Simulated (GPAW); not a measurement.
## FeTe2Au: which magnetic order is lowest

Aim: find out whether FeTe2Au carries moments, and which collinear order costs least.

Calculated with GPAW 26.7.0; PBE with U = 3.6 eV on Fe d; plane waves with GPAW's PAW setups, scalar-relativistic.

## (1) The starting structure

Symmetry: R-3m, No. 166, trigonal system. Conventional cell: a = 3.440 Å, b = 3.440 Å, c = 21.041 Å, α = 90.00°, β = 90.00°, γ = 120.00°. Nearest to Fe lie 6 Te at 2.30 Å. Au has 2 Te at 2.34 Å nearest. Te has 3 Fe at 2.30 Å and 1 Au at 2.34 Å and 3 Te at 3.06 Å nearest. invented: CuAgO2 (R-3m) with Te for O, Fe for Cu, Au for Ag. Farther neighbours and most contacts between anions are not listed.

Coordinates:

```
Fe Au Te
1.0
     1.71989    0.99298    7.01365
    -1.71989    0.99298    7.01365
     0.00000   -1.98596    7.01365
Fe Au Te
1 1 2
Cartesian
  0.0000 0.0000 10.5205
  0.0000 0.0000 0.0000
  0.0000 0.0000 2.3398
  0.0000 0.0000 18.7012
```

The cell is a made-up one and need not be a known phase.

The settings of this session are not all sound (see the inputs), so it shows what such settings give, not the properties of the crystal.

## (2) Order 1, typed as ferro +

Parallel moments need no larger cell; this start tests for a ferromagnetic state only. A Hubbard U of customary size acts on the open shell; it was not fitted to this crystal.

The input, order1.py:

```python
import json
import numpy as np
from ase import Atoms
from ase.parallel import paropen, parprint
from gpaw import GPAW

atoms = Atoms(['Fe', 'Au', 'Te', 'Te'],
    cell=[[1.719893, 0.992981, 7.013655],
         [-1.719893, 0.992981, 7.013655],
         [0.0, -1.985961, 7.013655]],
    scaled_positions=[[0.5, 0.5, 0.5],
         [0.0, 0.0, 0.0],
         [0.1112, 0.1112, 0.1112],
         [0.8888, 0.8888, 0.8888]],
    pbc=True,
    magmoms=[4.0, 0.0, 0.0, 0.0])
atoms.calc = GPAW(mode={'name': 'pw', 'ecut': 280.0},
    xc='PBE',
    kpts={'size': (8, 8, 8), 'gamma': True},
    occupations={'name': 'fermi-dirac', 'width': 0.02},
    convergence={'density': 0.0001, 'energy': 1e-05},
    maxiter=200,
    setups={'Fe': ':d,3.6'},
    symmetry={'tolerance': 1e-4},
    txt='order1.txt')
e = atoms.get_potential_energy(force_consistent=True)
res = {'free_energy': e, 'energy_sigma0': atoms.get_potential_energy(), 'fermi_energy': atoms.calc.get_fermi_level()}
res['moments'] = atoms.get_magnetic_moments().tolist()
res['total'] = atoms.get_magnetic_moment()
parprint('site moments (muB):', np.round(res['moments'], 3))
parprint(f"total moment: {res['total']:.3f} muB")
parprint(f'free energy: {e:.6f} eV')
atoms.calc.write('order1.gpw')
with paropen('results.json', 'w') as f:
    json.dump(res, f)
```

Run with:

```bash
$ OMP_NUM_THREADS=1 mpirun -n 2 gpaw python order1.py > order1.log
```

Numbers of over 12 decimals in the logs are rounded to 6 here.

Output:

```text
UserWarning: The angles between your unit-cell vectors are 27.3, 27.3 and 27.3 degrees.  Results may be wrong!  Please Niggli-reduce your unit-cell so that the angles are closer to 90 degrees:

  from ase.build import niggli_reduce
  niggli_reduce(atoms)

UserWarning: The angles between your unit-cell vectors are 27.3, 27.3 and 27.3 degrees.  Results may be wrong!  Please Niggli-reduce your unit-cell so that the angles are closer to 90 degrees:

  from ase.build import niggli_reduce
  niggli_reduce(atoms)

site moments (muB): [-0.097 -0.002 -0.007 -0.007]
total moment: -0.121 muB
free energy: -11.288196 eV

--- order1.txt ---
Input parameters:
  mode=PW(ecut=280.0),
  convergence={'density': 0.0001, 'energy': 1e-05},
  kpts=MonkhorstPack(size=(8, 8, 8), gamma=True),
  maxiter=200,
  occupations=Occupations(name='fermi-dirac', width=0.02),
  setups={'Fe': ':d,3.6'},
  symmetry=Symmetry(tolerance=0.0001),
  xc=XC(name='PBE')

Diagonalizing LCAO Hamiltonian
Converting LCAO to pw mode

       Te

       Fe

       Te

       Au

Atoms  # Å, Bohr magnetons
|   | symbol |         x |        y |         z |    initial magnetic moments |
|---|--------|-----------|----------|-----------|-----------------------------|
| 0 |     Fe |  0.000000 | 0.000000 | 10.520482 | ( 0.0000,  0.0000,  4.0000) |
| 1 |     Au |  0.000000 | 0.000000 |  0.000000 | ( 0.0000,  0.0000,  0.0000) |
| 2 |     Te | -0.000000 | 0.000000 |  2.339755 | ( 0.0000,  0.0000,  0.0000) |
| 3 |     Te | -0.000000 | 0.000001 | 18.701210 | ( 0.0000,  0.0000,  0.0000) |

Unit cell  # Å
| periodic |         x |         y |        z |  lengths |    angles |
|----------|-----------|-----------|----------|----------|-----------|
|      yes |  1.719893 |  0.992981 | 7.013655 | 7.289403 | 27.294583 |
|      yes | -1.719893 |  0.992981 | 7.013655 | 7.289403 | 27.294583 |
|      yes |  0.000000 | -1.985961 | 7.013655 | 7.289403 | 27.294583 |

Number of symmetries: 12

BZ-sampling:
  Number of BZ points: 512
  Number of IBZ points: 65

  Monkhorst-Pack size: [8, 8, 8]
  Monkhorst-Pack shift: [0.0625, 0.0625, 0.0625]

K-points  # in reciprocal-cell coordinates
|     |                                coordinates |     weight |
|-----|--------------------------------------------|------------|
|   0 | (  0.00000000,   0.00000000,   0.00000000) | 0.00195312 |
|   1 | (  0.12500000,   0.00000000,  -0.12500000) | 0.01171875 |
|   2 | (  0.12500000,   0.00000000,   0.00000000) | 0.01171875 |
|   3 | (  0.12500000,   0.12500000,  -0.12500000) | 0.01171875 |
|   4 | (  0.12500000,   0.12500000,   0.00000000) | 0.01171875 |
|   5 | (  0.12500000,   0.12500000,   0.12500000) | 0.00390625 |
|   6 | (  0.25000000,  -0.12500000,  -0.12500000) | 0.01171875 |
|   7 | (  0.25000000,   0.00000000,  -0.25000000) | 0.01171875 |
|   8 | (  0.25000000,   0.00000000,  -0.12500000) | 0.02343750 |
|   9 | (  0.25000000,   0.00000000,   0.00000000) | 0.01171875 |
| ... |                                            |            |
|  64 | (  0.50000000,   0.50000000,   0.50000000) | 0.00195312 |

Plane wave coefficients: 782
Cutoff: 280.0 eV

Spin-components: 2 (collinear spins)
Bands:           25
Projectors:      22
Spin-degeneracy: 1
Datatype:        complex128

Parallelization:
  kpt:    2
  domain: 1
  band:   1

Density:
  Valence electrons: 31.0
  Components: 2
  Grid points: [30 30 30]
  Charge: 0.0  # |e|

Potential:
  Grid points: [30 30 30]

species:
  Fe:
    name:    Iron
    Z:       26.0
    valence: 8
    core:    18
    charge:  0.0  # [|e|]
    Hubbard: {U: 3.600000,  # eV
              l: 2,
              scale: True}
    compensation charges:
      type: gauss
      rc: 0.33  # [Å]
      lmax: 2
    cutoffs:
      filter: 2.06  # [Å]
      core: 2.67  # [Å]
    projectors
    | kind |    occ | energy [eV] | rcut [Å] |
    |------|--------|-------------|----------|
    |   4s |  2.000 |      -5.291 |    1.164 |
    |   4p |  0.000 |      -1.326 |    1.058 |
    |   3d |  6.000 |      -7.505 |    1.058 |
    |    s |        |      21.920 |    1.164 |
    |    p |        |      25.885 |    1.058 |
    |    d |        |      19.706 |    1.058 |

    Using partial waves for Fe as LCAO basis

  Au:
    name:    Gold
    Z:       79.0
    valence: 11
    core:    68
    charge:  0.0  # [|e|]
    compensation charges:
      type: gauss
      rc: 0.42  # [Å]
      lmax: 2
    cutoffs:
      filter: 2.33  # [Å]
      core: 2.81  # [Å]
    projectors
    | kind |    occ | energy [eV] | rcut [Å] |
    |------|--------|-------------|----------|
    |   6s |  1.000 |      -5.728 |    1.323 |
    |   6p |  0.000 |      -0.775 |    1.323 |
    |   5d | 10.000 |      -6.891 |    1.323 |
    |    s |        |      21.484 |    1.323 |
    |    p |        |      26.436 |    1.323 |
    |    d |        |      20.321 |    1.323 |

    Using partial waves for Au as LCAO basis

  Te:
    name:    Tellurium
    Z:       52.0
    valence: 6
    core:    46
    charge:  0.0  # [|e|]
    compensation charges:
      type: gauss
      rc: 0.36  # [Å]
      lmax: 2
    cutoffs:
      filter: 2.09  # [Å]
      core: 3.17  # [Å]
    projectors
    | kind |    occ | energy [eV] | rcut [Å] |
    |------|--------|-------------|----------|
    |   5s |  2.000 |     -15.089 |    1.180 |
    |   5p |  4.000 |      -5.955 |    1.196 |
    |    s |        |      12.123 |    1.180 |
    |    p |        |      21.256 |    1.196 |
    |    d |        |       0.000 |    1.238 |

    Using partial waves for Te as LCAO basis

Reference energy: -920799.092577  # eV

eigensolver:
  PPCG
  Converge bands: occupied
  niter=2

density mixing:
  MSR1-Mixer
  Pratt-step length: 0.05
  Maximum mixing coefficient: 0.75
  Old densities: 10
  SVD Regularization: 0.005
  Good broyden scale: 1.0
  Trust region scale: 1.0
  Backstep threshold: 4.0
  History deletion threshold: 6.0
  Fourier metric: weight=20.0, sigma=0.015

occupation numbers:
  Fermi-Dirac:
    width: 0.0200  # eV

poisson solver:
  ecut: 2240.0  # eV

xc functional:
  name: PBE with 2 nearest neighbor stencil

convergence criteria:
- Maximum integral of absolute [dens]ity change: 0.0001 electrons / valence electron
- Maximum [total energy] change in last 3 cyles: 1e-05 eV / valence electron
- Maximum integral of absolute [eigenst]ate change: 4e-08 eV^2 / valence electron
maximum number of iterations: 200

SCF iterations
|iter     |      energy | eigst |  dens |  magmom |
|---------|-------------|-------|-------|---------|
|iter:   1|       0s |  -12.512102 | +0.48 |       |  +4.0030|
|iter:   2|      13s |   -9.960517 | -1.21 | -0.61 |  +3.8555|
|iter:   3|      27s |   -9.695670 | -2.12 | -0.80 |  +3.5817|
|iter:   4|      40s |   -9.837039 | -2.23 | -0.97 |  +3.1027|
|iter:   5|      53s |  -10.116098 | -2.42 | -1.16 |  +2.5141|
|iter:   6|      66s |  -10.478154 | -2.30 | -1.35 |  +1.8212|
|iter:   7|      80s |  -11.181599 | -1.58 | -1.46 |  +0.3103|
|iter:   8|      93s |  -11.385008 | -1.57 | -1.24 |  -0.0573|
|iter:   9|     107s |  -11.282105 | -1.84 | -1.46 |  -0.4641|
|iter:  10|     120s |  -11.261368 | -2.66 | -1.59 |  -0.4617|
|iter:  11|     134s |  -11.285981 | -2.92 | -1.77 |  -0.1322|
|iter:  12|     147s |  -11.285921 | -3.78 | -2.27 |  -0.0964|
|iter:  13|     160s |  -11.286233 | -5.06 | -2.76 |  -0.0840|
|iter:  14|     174s |  -11.286433 | -5.39 | -3.02 |  -0.0780|
|iter:  15|     188s |  -11.286598 | -5.55 | -3.59 |  -0.0875|
|iter:  16|     203s |  -11.286684c| -5.85 | -3.40 |  -0.0965|
|iter:  17|     217s |  -11.286778c| -5.57 | -3.44 |  -0.1087|
|iter:  18|     232s |  -11.286819c| -6.28 | -3.62 |  -0.1128|
|iter:  19|     246s |  -11.286836c| -7.02 | -3.90 |  -0.1147|
|iter:  20|     259s |  -11.286857c| -6.85 | -4.14c|  -0.1180|
|iter:  21|     272s |  -11.286875c| -6.79 | -4.34c|  -0.1216|
|iter:  22|     285s |  -11.286873c| -7.64c| -4.65c|  -0.1209|

Converged in 22 steps
Energy contributions relative to reference atoms: (reference = -920799.092577)

Energy contributions:
  Kinetic:         137.538128
  Coulomb:        -115.238225
  Zero:              0.358964
  External:          0.000000
  Xc:              -33.944417
  Entropy:          -0.002645
  Spinorbit:         0.000000
  ----------------------------
  Free energy:     -11.288196
  Extrapolated:    -11.286873

dipole moment: (0.000000, -0.000003, -73.051253)  # |e|*Ang

Total magnetic moment: (0.000000, 0.000000, -0.120946)

Local magnetic moments
|        x |        y |         z |
|----------|----------|-----------|
| 0.000000 | 0.000000 | -0.097371 |  # Fe   0
| 0.000000 | 0.000000 | -0.002120 |  # Au   1
| 0.000000 | 0.000000 | -0.007138 |  # Te   2
| 0.000000 | 0.000000 | -0.007138 |  # Te   3

Fermi level: 10.491
Eigenvalues  # (at kpt = [0.000, 0.000, 0.000])
| band index |      eig [eV] | occ [0-1] |      eig [eV] | occ [0-1] |
|------------|---------------|-----------|---------------|-----------|
|          0 |        -5.128 |     1.000 |        -5.136 |     1.000 |
|        ... |               |           |               |           |
|          6 |         6.641 |     1.000 |         6.641 |     1.000 |
|          7 |         6.641 |     1.000 |         6.641 |     1.000 |
|          8 |         7.124 |     1.000 |         7.044 |     1.000 |
|          9 |         7.124 |     1.000 |         7.044 |     1.000 |
|         10 |         8.569 |     1.000 |         8.437 |     1.000 |
|         11 |         9.238 |     1.000 |         9.093 |     1.000 |
|         12 |         9.239 |     1.000 |         9.095 |     1.000 |
|         13 |        10.013 |     1.000 |        10.000 |     1.000 |
|         14 |        11.972 |     0.000 |        11.960 |     0.000 |
|         15 |        11.972 |     0.000 |        11.960 |     0.000 |
|         16 |        14.492 |     0.000 |        14.443 |     0.000 |
|         17 |        15.443 |     0.000 |        15.397 |     0.000 |
|         18 |        15.461 |     0.000 |        15.397 |     0.000 |
|         19 |        15.461 |     0.000 |        15.447 |     0.000 |
|         20 |        18.070 |     0.000 |        18.058 |     0.000 |
|         21 |        18.070 |     0.000 |        18.058 |     0.000 |
|        ... |               |           |               |           |
|         24 |        21.681 |     0.000 |        21.648 |     0.000 |

No gap
No difference between direct/indirect transitions
```

Run time: 5.1 min. Hardware: 2 MPI ranks of Arm Neoverse N1, shared host; peak memory 0.5 GiB; 10 min of CPU time.

The program warns that the cell vectors are strongly skewed. A reduced cell would be the safer input.

Spin moment in the augmentation sphere by atom:

```tsv
atom	spin moment in the augmentation sphere (μB)
Fe1	-0.0974
Au2	-0.0021
Te3	-0.0071
Te4	-0.0071
```

Numbers from this step:

- magnetization: -0.1209 μB
- final state: weakly magnetic

The seeded moments ended reversed as a whole, which leaves the pattern as it was.

After 22 cycles the largest moment is only 0.097 μB.

(Continued in part 2 of 2.)

[Logs and program files are shortened in this print: banners, set-up blocks, solver, clock and traceback lines can be left out without a mark of their own.]

[Logs are printed without paths, hosts, clocks, repeated set-up lines and the standing remarks that a program may print on its own settings, such as how far it seeks lower states.]

[Hosts, paths, dates, database ids (printed as entryN), source tags and the programs' standing remarks are cut or masked in the printed files.]

[Where a cell is said to come from a database of computed structures, the database is the Materials Project.]
